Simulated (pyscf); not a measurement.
7 gas-phase steps of one pattern: four-centre exchange on the singlet surface, F/Cl/Br/I–H, H–Si/Ge/Sn broken and F/Cl/Br/I–Si/Ge/Sn, H–H formed. PySCF, gas phase, ωB97X-D3(BJ)/def2-SVP geometries. Electronic energies in kJ/mol, from the separated reactants; ΔE‡ at ωB97M-D3(BJ)/def2-TZVP, beside the barrier at r²SCAN/def2-TZVP on the same structures. Rows were drawn at random from the steps of this pattern with a verified saddle, stable references and no exit in the data more than 5 kcal/mol lower.

```json
[
 {"row": "1", "step": "HO–SiH₂–OH (SMILES O[SiH2]O) + HF (SMILES F) -> HO–SiH(OH)–F (SMILES O[SiH](O)F) + H₂ (SMILES [H][H])", "ΔE‡(r²SCAN)": "76.7", "ΔE‡": "96.0"},
 {"row": "2", "step": "F–SiH(F)–F (SMILES F[SiH](F)F) + HF (SMILES F) → F–Si(F)(F)–F (SMILES F[Si](F)(F)F) + H₂ (SMILES [H][H])", "ΔE‡(r²SCAN)": "103.1", "ΔE‡": "125.3"},
 {"row": "3", "step": "H₃Si–SiH₃ (SMILES [SiH3][SiH3]) + HF (SMILES F) → F–SiH₂–SiH₃ (SMILES F[SiH2][SiH3]) + H₂ (SMILES [H][H])", "ΔE‡(r²SCAN)": "114.5", "ΔE‡": "129.9"},
 {"row": "4", "step": "F–SiH₂–O–SiH₃ (SMILES F[SiH2]O[SiH3]) + HCl (SMILES Cl) -> F–SiH₂–O–SiH₂–Cl (SMILES F[SiH2]O[SiH2]Cl) + H₂ (SMILES [H][H])", "ΔE‡(r²SCAN)": "116.0", "ΔE‡": "136.5"},
 {"row": "5", "step": "F–GeH₂–F (SMILES [F][GeH2][F]) + HF (SMILES F) -> F–GeH(F)–F (SMILES [F][GeH]([F])[F]) + H₂ (SMILES [H][H])", "ΔE‡(r²SCAN)": "115.9", "ΔE‡": "?"},
 {"row": "6", "step": "Cl–GeH(Cl)–Cl (SMILES [Cl][GeH]([Cl])[Cl]) + HCl (SMILES Cl) → Cl–Ge(Cl)(Cl)–Cl (SMILES [Cl][Ge]([Cl])([Cl])[Cl]) + H₂ (SMILES [H][H])", "ΔE‡(r²SCAN)": "169.3", "ΔE‡": "196.7"},
 {"row": "7", "step": "H₃Sn–SnH₃ (SMILES [SnH3][SnH3]) + HF (SMILES F) → F–SnH₂–SnH₃ (SMILES [F][SnH2][SnH3]) + H₂ (SMILES [H][H])", "ΔE‡(r²SCAN)": "91.8", "ΔE‡": "113.5"}
]
```

Problem. Fit ΔE‡ = a + b·ΔE‡(r²SCAN) to the other rows and predict row 5.

Solution. Over the 6 complete rows the means are +111.9 (ΔE‡(r²SCAN)) and 133.0 (ΔE‡); least squares gives b = 1.08 and a = 12.1 kJ/mol, with residuals of 2.8 kJ/mol (root mean square; largest 5.9, row 3). For row 5: 12.1 + 1.08 × (+115.9) = 137.3 kJ/mol. The computed barrier is 139.5 kJ/mol, 2.2 over the line. The line follows these rows closely. Each barrier is that of the saddle found. Elements up to Kr have no core potential and no relativistic terms here. Elements past Kr carry the def2 core potentials, without spin-orbit coupling.
